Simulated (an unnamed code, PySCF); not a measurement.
A series of proton affinity values:

A. CO[SiH2]OC + H+ → CO[SiH2][OH+]C
B. OB(Br)Br [dibromoborinic acid] + H+ -> [OH2+]B(Br)Br
C. OB(O)F + H+ → OB([OH2+])F
D. BOC + H+ → B[OH+]C
E. C[Si](C)(C)O [hydroxy(trimethyl)silane] + H+ → C[Si](C)(C)[OH2+]

Quantity: proton affinity (enthalpy at 298 K, with B3LYP-D3(BJ) rigid-rotor harmonic-oscillator terms), kJ/mol. Geometries: B3LYP-D3(BJ)/def2-TZVP minima from the unnamed code, one conformer each, not searched for the lowest. Frequencies are from the unnamed code or PySCF. Correlated levels leave the core frozen unless marked. No spin-orbit coupling. Frozen are the shells of the preceding noble gas and the d and f shells that filled before the atom's block. No relativistic terms. CBS(X,Y): correlation extrapolated as X^-3; Hartree-Fock from the larger set. [CCSD(T)-MP2]/basis is that difference in the basis named. Positive means that the reaction releases energy.

Task: Rank them by proton affinity at RI-MP2/CBS(cc-pV(T+d)Z,cc-pV(Q+d)Z)+[CCSD(T)-MP2]/cc-pV(T+d)Z (unnamed code), lowest first.

Result: B (681.2 kJ/mol), C (703.1 kJ/mol), D (740.4 kJ/mol), A (799.9 kJ/mol), E (809.6 kJ/mol)
